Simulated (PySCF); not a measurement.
Gas-phase reaction: 2 PO → P2 + 2 O

Computed with PySCF and rigid-rotor harmonic-oscillator thermochemistry at 1 bar. The comparison is the NASA 1993 polynomial table, which mixes measured and estimated data. † marks an energy on the PBE0/def2-TZVP geometry and frequencies. Open shells (unrestricted): PO (multiplicity 2), O (multiplicity 3); the rest are closed-shell singlets. Spin-orbit splitting is ignored; it lowers the true energy and changes the entropy of PO, O. The table's entry may be an old estimate for PO, P2 (not checked at source).

BLYP/def2-TZVP† gives ΔH°(298 K) = 757.0 kJ.

Question: What does M06-2X/def2-TZVP† give, and where does the table lie?

Answer: M06-2X/def2-TZVP†: 689.3 kJ. Table: 701.2 kJ.
